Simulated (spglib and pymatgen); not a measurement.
**Dy$_{2}$Si$_{3}$Rh: a form to analyse**

```cif
data_Dy8Rh4Si12
_chemical_formula_sum 'Dy8 Si12 Rh4'
_space_group_name_H-M_alt 'P63/mmc'
_space_group_IT_number 194
_space_group_name_Hall '-P 6c 2c'
_cell_length_a 8.18212
_cell_length_b 8.18212
_cell_length_c 7.91073
_cell_angle_alpha 90.000
_cell_angle_beta 90.000
_cell_angle_gamma 120.000
loop_
_atom_site_label
_atom_site_type_symbol
_atom_site_symmetry_multiplicity
_atom_site_Wyckoff_symbol
_atom_site_fract_x
_atom_site_fract_y
_atom_site_fract_z
_atom_site_occupancy
Dy1 Dy 2 b 0.00000 0.00000 0.25000 1
Dy2 Dy 6 h 0.50910 0.01821 0.25000 1
Si1 Si 12 k 0.16675 0.33351 0.00073 1
Rh1 Rh 4 f 0.33333 0.66667 0.03238 1
```

### Question
List the strongest reflections for Cu Kα radiation (λ = 1.54184 Å).

### Answer
Simulated powder pattern, Cu Kα, λ = 1.54184 Å (kinematic, ideal powder, no thermal factors, no anomalous dispersion; the 30 strongest lines at most, above 1 %, up to 2θ = 90°):

| 2θ (°) | d (Å) | I/Imax (%) | hkl |
|---|---|---|---|
| 12.49 | 7.086 | 4.6 | (1 0 -1 0) |
| 21.72 | 4.091 | 5.8 | (1 1 -2 0) |
| 22.48 | 3.955 | 4.7 | (0002) |
| 25.14 | 3.543 | 31 | (2 0 -2 0) |
| 25.80 | 3.454 | 1.4 | (1 0 -1 2) |
| 31.46 | 2.844 | 3.2 | (1 1 -2 2) |
| 33.97 | 2.639 | 100 | (2 0 -2 2) |
| 35.38 | 2.537 | 3.2 | (2 1 -3 1) |
| 36.35 | 2.471 | 2.5 | (1 0 -1 3) |
| 38.10 | 2.362 | 1.2 | (3 0 -3 0) |
| 39.83 | 2.263 | 1.2 | (3 0 -3 1) |
| 44.28 | 2.046 | 36 | (2 2 -4 0) |
| 44.69 | 2.028 | 1.4 | (3 0 -3 2) |
| 45.89 | 1.978 | 9.8 | (0004) |
| 50.21 | 1.817 | 3.7 | (2 2 -4 2) |
| 51.59 | 1.771 | 4.3 | (4 0 -4 0) |
| 53.03 | 1.727 | 9.9 | (2 0 -2 4) |
| 56.96 | 1.617 | 22 | (4 0 -4 2) |
| 58.58 | 1.576 | 1.2 | (3 1 -4 3) |
| 65.67 | 1.422 | 19 | (2 2 -4 4) |
| 67.71 | 1.384 | 2.4 | (3 2 -5 3) |
| 68.93 | 1.362 | 1.9 | (2 1 -3 5) |
| 70.30 | 1.339 | 3.1 | (4 2 -6 0) |
| 71.50 | 1.320 | 3.8 | (4 0 -4 4) |
| 74.86 | 1.268 | 18 | (4 2 -6 2) |
| 77.20 | 1.236 | 8.0 | (2 0 -2 6) |
| 81.50 | 1.181 | 5.6 | (6 0 -6 0) |
| 88.09 | 1.109 | 4.2 | (4 2 -6 4) |
| 88.16 | 1.108 | 1.6 | (2 2 -4 6) |

Structure: Materials Project mp-1191528, relaxed with DFT. Analysis: spglib and pymatgen, 0.01 Å.
